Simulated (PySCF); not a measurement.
Gas-phase reaction: C2H2 (acetylene) + 2 CH3 = C4H8 (isobutene)

Energies from PySCF, thermal terms from the rigid-rotor harmonic-oscillator model, ideal gas at 1 bar. 'Table' is the NASA 1993 thermochemical table (part measured, part estimated). † marks an energy on the PBE0/def2-TZVP geometry and frequencies. MP2 freezes the core. Open shells (unrestricted): CH3 (multiplicity 2); the rest are closed-shell singlets. MP2 isn't extrapolated to the basis-set limit; its ΔH°(298 K) is -552.7 kJ in def2-SVP and -545.7 kJ in def2-TZVPP. The harmonic model lacks anharmonicity and excited electronic states, which grow with temperature; levels with a mode under 35 cm⁻¹ are left out. Internal rotation in C4H8 (isobutene) is treated as a harmonic vibration of one conformer, which makes the entropy rough.

ΔH° and ΔS° at 298 K: table -539 kJ, -296 J/K; BLYP/def2-TZVP† -488 kJ, -300 J/K; M06-2X/def2-TZVP† -545 kJ, -300 J/K; MP2/def2-SVP† -553 kJ, -300 J/K.

**Question.** With the heat capacities included, give log10 K at 800, 1000, 1200, 1400, 1600 K for each.

**Answer.** 
| T (K) | table | BLYP/def2-TZVP† | M06-2X/def2-TZVP† | MP2/def2-SVP† |
|---|---|---|---|---|
| 800 | 19.4 | 15.8 | 19.5 | 20.0 |
| 1000 | 12.2 | 9.4 | 12.4 | 12.7 |
| 1200 | 7.5 | 5.1 | 7.6 | 7.9 |
| 1400 | 4.1 | 2.1 | 4.2 | 4.5 |
| 1600 | 1.6 | -0.2 | 1.7 | 1.9 |
Ten kJ in ΔG° is worth 0.65 decades in K at 800 K and 0.33 at 1600 K. Holding ΔH° and ΔS° at their 298 K values would give 2.2 (table), 0.3 (BLYP/def2-TZVP†), 2.1 (M06-2X/def2-TZVP†) at 1600 K.
